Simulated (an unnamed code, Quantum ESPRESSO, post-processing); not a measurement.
# Ta2NO2 MXene, 1 layer in an electric field, part 5 of 6

How does Ta2NO2 MXene, 1 layer respond to a gate-like field without added charge?

Quantum ESPRESSO 7.5; plane-wave DFT, RPBE, GBRV ultrasoft pseudopotentials made under PBE; geometry and cross-check by the unnamed code with PAW datasets.

So far. Step 11 (Self-consistent run: field -0.2 V/Å): The dipole goes from -0.0000 to -0.0519 e Å, 0.2595 e Å per V/Å. Step 12 (Electrostatic potential): The slope in the vacuum is -0.200 eV/Å for an applied -0.20 V/Å, as it should be.

### Step 13. Band structure: field -0.2 V/Å

The input, f3.bands.in:

```
&control
  prefix = 'f3.bands'
  outdir = './out'
  pseudo_dir = './pseudo'
  calculation = 'bands'
  tefield = .true.
  dipfield = .true.
/
&system
  ibrav = 0
  nat = 5
  ntyp = 3
  ecutwfc = 40
  ecutrho = 200
  input_dft = 'rpbe'
  occupations = 'smearing'
  smearing = 'fd'
  degauss = 0.004
  edir = 3
  emaxpos = 0.97
  eopreg = 0.04
  eamp = -0.00388938
  nbnd = 27
/
&electrons
  conv_thr = 1e-07
  mixing_beta = 0.4
  electron_maxstep = 120
  mixing_mode = 'local-TF'
/
ATOMIC_SPECIES
  O   15.9990  o_pbe_v1.2.uspp.F.UPF
  Ta  180.9479  ta_pbe_v1.uspp.F.UPF
  N   14.0070  n_pbe_v1.2.uspp.F.UPF
CELL_PARAMETERS angstrom
  3.13608604538426 -0.00000000000000 -0.00000000000000
  -1.56804302269213 2.71593018375665 -0.00000000000000
  -0.00000000000000 -0.00000000000000 21.92168877410000
ATOMIC_POSITIONS crystal
  O   0.333333333333 0.666666666667 0.396313481569
  Ta  0.666666666667 0.333333333333 0.445657718665
  N   0.000000000000 -0.000000000000 0.500000000648
  Ta  0.333333333333 0.666666666667 0.554342281871
  O   0.666666666667 0.333333333333 0.603686517246
K_POINTS crystal_b
4
  0.0000000000 0.0000000000 0.0000000000 14
  0.5000000000 0.0000000000 0.0000000000 14
  0.3333333333 0.3333333333 0.0000000000 14
  0.0000000000 0.0000000000 0.0000000000 1
```

Run with:

```
$ cp -r out/f3.save out/f3.bands.save
$ cp out/f3.xml out/f3.bands.xml
$ OMP_NUM_THREADS=1 mpirun -n 4 pw.x -nk 4 -in f3.bands.in > f3.bands.out
```

Numbers of over 12 decimals in the logs are rounded to 6 here.

The log of the run:

```text
[banner, memory and clock lines left out]
Program PWSCF v.7.5 starts
[citation notice left out]

[...]
bravais-lattice index     =            0
     lattice parameter (alat)  =       5.9263  a.u.
     unit-cell volume          =    1260.0193 (a.u.)^3
     number of atoms/cell      =            5
     number of atomic types    =            3
     number of electrons       =        43.00
     number of Kohn-Sham states=           27
     kinetic-energy cutoff     =      40.0000  Ry
     charge density cutoff     =     200.0000  Ry
     Exchange-correlation= RPBE
                           (   1   4  44   4   0   0   0)

[...]
PseudoPot. # 1 for O  read from file:
     ./pseudo/o_pbe_v1.2.uspp.F.UPF
     Pseudo is Ultrasoft + core correction, Zval =  6.0
     Generated by new atomic code, or converted to UPF format
     Using radial grid of  737 points,  5 beta functions with:
                l(1) =   0
                l(2) =   0
                l(3) =   1
                l(4) =   1
                l(5) =   2
     Q(r) pseudized with  8 coefficients,  rinner =    0.900   0.900   0.900
                                                       0.900   0.900

     PseudoPot. # 2 for Ta read from file:
     ./pseudo/ta_pbe_v1.uspp.F.UPF
     Pseudo is Ultrasoft + core correction, Zval = 13.0
     Generated by new atomic code, or converted to UPF format
     Using radial grid of  921 points,  7 beta functions with:
                l(1) =   0
                l(2) =   0
                l(3) =   1
                l(4) =   1
                l(5) =   2
                l(6) =   2
                l(7) =   3
     Q(r) pseudized with  6 coefficients,  rinner =    1.300   1.300   1.300
                                                       1.300   1.300   1.300
                                                       1.300

     PseudoPot. # 3 for N  read from file:
     ./pseudo/n_pbe_v1.2.uspp.F.UPF
     Pseudo is Ultrasoft + core correction, Zval =  5.0
     Generated by new atomic code, or converted to UPF format
     Using radial grid of  729 points,  4 beta functions with:
                l(1) =   0
                l(2) =   0
                l(3) =   1
                l(4) =   1
     Q(r) pseudized with  8 coefficients,  rinner =    0.900   0.900   0.900

     atomic species   valence    mass     pseudopotential
     O                 6.00    15.99900     O ( 1.00)
     Ta               13.00   180.94790     Ta( 1.00)
     N                 5.00    14.00700     N ( 1.00)

     No symmetry found

[...]
number of k points=    43  Fermi-Dirac smearing, width (Ry)=  0.0040
[...]
Dense  grid:    60205 G-vectors     FFT dimensions: (  27,  27, 192)

     Smooth grid:    42917 G-vectors     FFT dimensions: (  24,  24, 180)

     The potential is recalculated from file :
     ./out/f3.bands.save/charge-density

     negative rho (up, down):  1.962E-01 0.000E+00

     Adding external electric field

     Computed dipole along edir(3) :
        Dipole               -0.0981 Ry au,         -0.2493 Debye
        Dipole field         -0.0010 Ry au,

        E field amplitude [Ha a.u.]: -3.8894E-03
        Potential amp.       -0.2315 Ry
        Total length         39.7689 bohr

     Starting wfcs are   38 randomized atomic wfcs

     Band Structure Calculation
     Davidson diagonalization with overlap

     ethr =  2.33E-10,  avg # of iterations = 32.5

     End of band structure calculation

          k = 0.0000 0.0000 0.0000 (  5285 PWs)   bands (ev):

   -68.3309 -68.2850 -35.1460 -34.6117 -34.6117 -34.5884 -34.5414 -34.5414
   -18.8089 -18.3742 -15.6208  -7.4881  -6.2693  -6.2693  -4.3437  -4.3437
    -4.3216  -2.5721  -2.4338  -2.4338   0.1979   0.1979   1.0480   2.8471
     2.8471   3.3865   4.1309

          k = 0.0357 0.0206 0.0000 (  5293 PWs)   bands (ev):

   -68.3304 -68.2847 -35.1436 -34.6312 -34.6144 -34.5774 -34.5490 -34.5422
   -18.7920 -18.3676 -15.6307  -7.4722  -6.2705  -6.2551  -4.3905  -4.3353
    -4.2920  -2.5530  -2.5165  -2.4803   0.2170   0.2566   1.0444   2.8617
     2.8686   3.3970   4.1891

[...]
```

Band numbers count within the set of bands kept for display. The electronic bands at the labelled points (eV, zero at the Fermi level; # counts the bands kept):

```
  point     #6     #7     #8     #9    #10    #11   #12   #13
      Γ  -4.03  -3.89  -3.89  -1.26  -1.26  -0.41  1.39  1.39
halfway  -4.87  -4.73  -4.11  -1.87   0.27   0.49  1.62  2.31
      M  -5.41  -4.57  -4.21  -2.26   1.18   1.74  1.86  2.75
halfway  -5.14  -5.07  -4.30  -1.44   1.01   1.09  1.73  2.76
      K  -5.22  -4.87  -4.83   0.05   0.06   0.06  2.46  2.57
halfway  -5.24  -4.69  -4.22  -1.20  -0.68   1.45  1.82  1.99
      Γ  -4.03  -3.89  -3.89  -1.26  -1.26  -0.41  1.39  1.39
```

Upper empty bands that drop with the field can be states of the vacuum, held by the sawtooth; they depend on the cell's width.

### Step 14. Density by pp.x

The density shows how far the electrons spill into the vacuum.

The input, f0.rho.in:

```
&inputpp
  prefix = 'f0'
  outdir = './out'
  filplot = 'f0.rho.dat'
  plot_num = 0
/
```

Run with:

```
$ OMP_NUM_THREADS=1 mpirun -n 4 pp.x -in f0.rho.in > f0.rho.out
```

The log of the run:

```text
[banner, memory and clock lines left out]
Program POST-PROC v.7.5 starts

          URL

     ./out/f0.save/

     IMPORTANT: XC functional enforced from input :
     Exchange-correlation= RPBE
                           (   1   4  44   4   0   0   0)
     Any further DFT definition will be discarded
     Please, verify this is what you really want

     negative rho (up, down):  1.962E-01 0.000E+00

     Adding external electric field

     Computed dipole along edir(3) :
        Dipole               -0.0000 Ry au,         -0.0000 Debye
        Dipole field         -0.0000 Ry au,

        Potential amp.        0.0000 Ry
        Total length         39.7689 bohr

     Calling punch_plot, plot_num =   0
     Writing data to file  f0.rho.dat
     Message from routine chdens:
     namelist plot not found or invalid, exiting

Note: The following floating-point exceptions are signalling: IEEE_UNDERFLOW_FLAG
Note: The following floating-point exceptions are signalling: IEEE_UNDERFLOW_FLAG
Note: The following floating-point exceptions are signalling: IEEE_UNDERFLOW_FLAG
Note: The following floating-point exceptions are signalling: IEEE_UNDERFLOW_FLAG
```

Read from the output:

```
electrons by integration : 43.00 e
```

The valence density, planar mean oscillates, so the rows of the table below give means over windows of 0.5 Å about each position, cut where the curve ends. Its maxima inside the range that stand out by 2 % of the span (Å: e/Å³): 8.79: 0.906, 9.48: 1.12, 10.05: 1.11, 10.96: 0.787, 11.87: 1.11, 12.45: 1.12, 13.13: 0.906. Its minima: 9.02: 0.841, 9.82: 1.04, 10.50: 0.713, 11.42: 0.713, 12.10: 1.04, 12.90: 0.841.

Mean over planes. The valence density, planar mean by z; means over each step:

```
z (Å)  valence density, planar mean (e/Å³)
  5.5                               2.8e-5
  6.0                               1.5e-4
  6.5                               8.0e-4
  7.0                              0.00469
  7.5                               0.0291
  8.0                                0.197
  8.5                                0.722
  9.0                                0.876
  9.5                                 1.07
 10.0                                 1.06
 10.5                                0.770
 11.0                                0.772
 11.5                                0.805
 12.0                                 1.07
 12.5                                 1.04
 13.0                                0.876
 13.5                                0.639
 14.0                                0.148
 14.5                               0.0218
 15.0                              0.00350
 15.5                               6.2e-4
 16.0                               1.1e-4
```

Valence density in the ca plane at fractional y = 0.333, with atoms of Ta and O within 0.2 Å of it. It is the smooth field of the valence electrons, not physical close to the nuclei.

Ten steps, logarithmic in the rise over the least value, from '0' (-0.4 e/Å³) to '9' (6.6 e/Å³), each cell a mean:
```
44444444444444444444456776555555666544444444
44444444444444444444458988655556898644444444
44444444444444444444468709655456899754444444
44444444444444444444457998655556788644444444
44444444444444444444456776555555666544444444
44444444444444444444555555555555554444444444
44444444444444444444555555555666544444444444
44444444444444444444555555555555554444444444
```
Columns run along c (16.0 Å, from fractional 0.06 to 0.79 of the cell), rows up along a (3.1 Å). Atoms in or near the plane, at fractional coordinates: Ta at (0.45, 0.67), O at (0.60, 0.67).

The density integrates to 43.000 electrons, as the 43 of the input ask.

### Step 15. Density by pp.x

The input, f2.rho.in:

```
&inputpp
  prefix = 'f2'
  outdir = './out'
  filplot = 'f2.rho.dat'
  plot_num = 0
/
```

Run with:

```
$ OMP_NUM_THREADS=1 mpirun -n 4 pp.x -in f2.rho.in > f2.rho.out
```

### Step 16. Charge moved by a field of 0.2 V/Å

Numbers from this step:

```
largest charge moved across a plane : 0.001133 e/Å²
dipole step                         : -1.103 eV
```

The planar mean oscillates, so the rows of the table below give means over windows of 0.5 Å about each position, cut where the curve ends. Its maxima inside the range that stand out by 2 % of the span (Å: e/Å³): 8.11: 7.2e-4, 8.91: 4.4e-4, 9.82: 9.7e-5, 10.50: 1.3e-4, 11.87: -5.0e-5, 12.45: -2.1e-6, 13.36: -3.5e-4. Its minima: 8.56: 3.4e-4, 9.48: 1.7e-6, 10.05: 5.3e-5, 11.42: -1.3e-4, 12.10: -9.3e-5, 13.02: -4.5e-4, 13.82: -7.3e-4.

Table of planar mean by z; means over each step:

```
z (Å)  planar mean (e/Å³)
  3.5              4.5e-8
  4.0              1.4e-7
  4.5              4.2e-7
  5.0              1.4e-6
  5.5              4.6e-6
  6.0              1.6e-5
  6.5              4.9e-5
  7.0              1.4e-4
  7.5              3.8e-4
  8.0              6.7e-4
  8.5              4.3e-4
  9.0              3.3e-4
  9.5              4.0e-5
 10.0              7.3e-5
 10.5              1.1e-4
 11.0             -1.1e-5
 11.5             -1.1e-4
 12.0             -7.0e-5
 12.5             -5.4e-5
 13.0             -3.7e-4
 13.5             -4.9e-4
 14.0             -6.5e-4
 14.5             -3.3e-4
 15.0             -1.2e-4
 15.5             -3.8e-5
 16.0             -1.1e-5
 16.5             -3.1e-6
 17.0             -8.7e-7
 17.5             -2.4e-7
 18.0             -7.1e-8
```

The running integral, electrons below z by z:

```
z (Å)  running integral, electrons below z (e/Å²)
  4.0                                      6.6e-8
  4.5                                      2.0e-7
  5.0                                      6.3e-7
  5.5                                      2.1e-6
  6.0                                      6.9e-6
  6.5                                      2.3e-5
  7.0                                      7.1e-5
  7.5                                      2.0e-4
  8.0                                      5.0e-4
  8.5                                      7.8e-4
  9.0                                      9.8e-4
  9.5                                     0.00102
 10.0                                     0.00106
 10.5                                     0.00111
 11.0                                     0.00113
 11.5                                     0.00108
 12.0                                     0.00105
 12.5                                     0.00102
 13.0                                      9.0e-4
 13.5                                      7.0e-4
 14.0                                      3.6e-4
 14.5                                      1.3e-4
 15.0                                      4.2e-5
 15.5                                      1.3e-5
 16.0                                      3.5e-6
 16.5                                      9.8e-7
 17.0                                      2.8e-7
 17.5                                      8.0e-8
```

### Step 17. Polarisability from the dipole between 0 and 0.1 V/A

Numbers from this step:

- change of slope in the vacuum: 0.10000 eV/Å
- polarisability a cell: 3.738 Å³
- sheet polarisability 4πα/A: 5.516 Å

Change of the potential energy, second field less first against z:

z (Å), change of the potential energy, second field less first (eV) and a bar from the least value:
```
        0     -0.410 ######
        1     -0.720 
        2     -0.620 ##
        3     -0.520 ####
        4     -0.420 ######
        5     -0.320 ########
        6     -0.220 ##########
        7     -0.123 ############
        8     -0.041 ##############
        9     -0.008 ###############
       10     -0.001 ###############
       11      0.000 ###############
       12      0.001 ###############
       13      0.009 ###############
       14      0.046 ################
       15      0.130 ##################
       16      0.228 ####################
       17      0.328 ######################
       18      0.428 ########################
       19      0.528 ##########################
       20      0.628 ############################
       21      0.728 ##############################
```

### Step 18. Dipole against field

Table of dipole along the normal, dipole moment by applied field:

```
applied field (V/Å)  dipole along the normal, dipole moment (e·Å)
             -0.200                                       -0.0519
              0.000                                             0
              0.100                                        0.0260
              0.200                                        0.0519
```

### Step 19. Cross-check with the unnamed code: field 0.1 V/Å

As a check, the same structure is run in the unnamed code.

Level of this step: plane-wave DFT, PBE, unnamed-code PAW (unnamed code).

The input, input.yaml:

```yaml
crystal:
  lattice:
    - [3.1360860454, 0.0, 0.0]
    - [-1.5680430227, 2.7159301838, 0.0]
    - [0.0, 0.0, 21.9216887741]
  atoms:
    - { symbol: O, position: [0.3333333333, 0.6666666667, 0.3963134816] }
    - { symbol: Ta, position: [0.6666666667, 0.3333333333, 0.4456577187] }
    - { symbol: "N", position: [0.0, 0.0, 0.5000000006] }
    - { symbol: Ta, position: [0.3333333333, 0.6666666667, 0.5543422819] }
    - { symbol: O, position: [0.6666666667, 0.3333333333, 0.6036865172] }
kpoints:
  mp_grid: { grid: [12, 12, 1] }
hamiltonian:
  xc: pbe
scf:
  occupations: { method: fermi_dirac, width: 0.054 }
  convergence: { dr2_threshold: 1.0e-09 }
efield:
  axis: 3
  dipole_correction: true
  ramp_position: 0.97
  ramp_width: 0.04
  amplitude: 0.1
output:
  write_potential: true
  write_density: true
  volumetric_format: npy
```

Run with:

```
$ dft run input.yaml --threads 4 --pin off --max-ram 8192MiB --backend cpu --events-out ev --progress --plain --runs-dir out
```

The log of the run:

```text
[...]
Crystal: 5 atoms, lattice volume = 186.716 Å³
Basis set: ecut = 420 eV, 3613 PW (Γ)
Bands: 27, of which v1, the nominal top of the filled ones, is band 22 counted from 1 (21 counted from 0)
Symmetry: 6 space group operations
k-points: 19 of 144 (time reversal used)
[...]
SCF iter   1: F=—  HF=-21392.501760 eV  |F-HF|=—  |Δ(HF+E_count)|=         —  Δρ=9.36e-2  dr2=1.87e1  ethr=3.10e-3  p=0.030 e·Å  D=2.87e-2 V/Å  ΔV_dip=-0.63 eV  dr2_dipole=1.75e-4  V_vac-E_F(+/−)=6.94/5.61 eV  ⟨swp⟩=9.0  Hψ=2900  notcnv=0
[...]
SCF iter  10: F=-21387.472676 eV  HF=-21387.472676 eV  |F-HF|=2.33e-10  |Δ(HF+E_count)|=   1.10e-9  Δρ=5.14e-7  dr2=3.77e-10  ethr=2.33e-12  p=0.026 e·Å  D=2.51e-2 V/Å  ΔV_dip=-0.55 eV  dr2_dipole=9.93e-12  V_vac-E_F(+/−)=5.90/4.50 eV  ⟨swp⟩=7.1  Hψ=2049  notcnv=0
SCF 1 converged in 10 iterations: F = -21387.472676 eV  dr2 = 3.77e-10
[...]
SCF converged after 10 iterations
Free energy (F): -21387.472676 eV
[...]
Internal energy: -21387.454892 eV  (E = F + TS)
E sigma→0 (E₀):  -21387.463784 eV
Entropy (-TS):   -0.017784 eV (-3.557 meV/atom)
Fermi energy:    1.384553 eV
Dipole field:    D = 0.025147 V/Å  (p = 0.025948 e·Å, saw-weighted, corrected)
Work function:   not extracted (applied field tilts the vacuum); planar V_es + V_field profile in the machine report
[...]
--- Band table (eV; the first three rows and the last of 19) ---
  k-point 0: bands = [... 18 lower, -2.4650, -2.4650, 0.1136, 0.1136, 0.9808, 2.7546, 2.7546, 3.2986, ... 1 higher]
  k-point 1: bands = [... 18 lower, -2.6930, -2.4348, 0.1325, 0.4057, 1.0215, 2.8411, 2.8596, 3.3484, ... 1 higher]
  k-point 2: bands = [... 18 lower, -3.0903, -2.3506, -0.1576, 1.0037, 1.3809, 3.0235, 3.1562, 3.5155, ... 1 higher]
  k-point 18: bands = [... 18 lower, -3.4621, -3.4432, 1.4260, 1.4416, 1.4421, 3.8368, 3.9450, 3.9453, ... 1 higher]
```

Run time: 3.1 s. Hardware: 4 threads; peak memory 0.47 GiB.

Read from the output:

| Item | Value |
| --- | --- |
| free energy | -21387.4727 eV |
| energy at zero smearing | -21387.4638 eV |
| smearing term TS | 0.01778 eV |
| Fermi energy | 1.385 eV |
| dipole along the normal | 0.02595 e·Å |

At 0.1 V/Å the unnamed code's dipole is 0.0259 e Å against 0.0260 from pw.x, under another functional.

### Step 20. The same in the unnamed code: field -0.1 V/Å

input.yaml, as its differences from the input of step 19:

```diff
@@ -23,3 +23,3 @@
   ramp_width: 0.04
-  amplitude: 0.1
+  amplitude: -0.1
 output:
```

The log of the run:

```text
[...]
Crystal: 5 atoms, lattice volume = 186.716 Å³
Basis set: ecut = 420 eV, 3613 PW (Γ)
Bands: 27, of which v1, the nominal top of the filled ones, is band 22 counted from 1 (21 counted from 0)
Symmetry: 6 space group operations
k-points: 19 of 144 (time reversal used)
[...]
k-point 0: bands = [... 18 lower, -2.4978, -2.4978, 0.0808, 0.0808, 0.9480, 2.7218, 2.7218, 3.2658, ... 1 higher]
  k-point 1: bands = [... 18 lower, -2.7259, -2.4677, 0.0997, 0.3729, 0.9887, 2.8083, 2.8268, 3.3156, ... 1 higher]
  k-point 2: bands = [... 18 lower, -3.1231, -2.3834, -0.1904, 0.9709, 1.3481, 2.9907, 3.1234, 3.4827, ... 1 higher]
  k-point 18: bands = [... 18 lower, -3.4949, -3.4761, 1.3931, 1.4088, 1.4092, 3.8039, 3.9122, 3.9125, ... 1 higher]
[key lines of the parts left out:]
SCF converged after 10 iterations
Free energy (F): -21387.472676 eV
Fermi energy:    1.351734 eV
Dipole field:    D = -0.025146 V/Å  (p = -0.025947 e·Å, saw-weighted, corrected)
```

Wall time 3.1 s (4 threads); peak memory 0.47 GiB; 12 s of CPU time.

This step gave:

| Item | Value |
| --- | --- |
| Fermi energy | 1.352 eV |
| dipole along the normal | -0.02595 e·Å |

### Step 21. Dipole against field, the unnamed code

Dipole along the normal, dipole moment against applied field:

```
applied field (V/Å)  dipole along the normal, dipole moment (e·Å)
            -0.1000                                       -0.0259
             0.0000                                        1.1e-6
             0.1000                                        0.0259
```

(Part 5 of 6 ends here.)

[Logs are printed without paths, hosts, clocks, repeated set-up lines and the standing remarks that a program may print on its own settings, such as how far it seeks lower states.]

[Hosts, paths, dates, database ids (printed as entryN), source tags and the programs' standing remarks are cut or masked in the printed files.]

[Maps of the electrostatic potential energy from the unnamed code leave out the sawtooth potential of an applied field or a dipole correction, so their vacuum need not be flat; planar profiles and work functions include it.]
